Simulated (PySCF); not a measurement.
Gas-phase reaction: 5 (CH3)3Si + 3 CH4 ⇌ 5 (CH3)3SiH + C3H7 (n-propyl)

Energies from PySCF, thermal terms from the rigid-rotor harmonic-oscillator model, ideal gas at 1 bar. † marks an energy on the PBE0/def2-TZVP geometry and frequencies; other levels use their own. 6-31G* has spherical d functions here. Open shells (unrestricted): (CH3)3Si (multiplicity 2), C3H7 (n-propyl) (multiplicity 2); the rest are closed-shell singlets. B3LYP is the form with VWN-RPA correlation. (CH3)3Si: computed as isolated molecules; such fragments, hydroxides, amides, oligomers or adducts are transient or little studied in the gas.

ωB97X-V/def2-TZVP† gives ΔH°(298 K) = -589 kJ.

Problem. What do B3LYP/6-31G*, PBE/def2-TZVP†, B3LYP/def2-TZVP† give?

Solution. B3LYP/6-31G*: -504 kJ; PBE/def2-TZVP†: -480 kJ; B3LYP/def2-TZVP†: -511 kJ. For scale, ΔH°(298 K) is -589 kJ at this level, -596 kJ at ωB97M-V/def2-TZVP†, and runs from -645 to -439 kJ over the 18 levels computed.
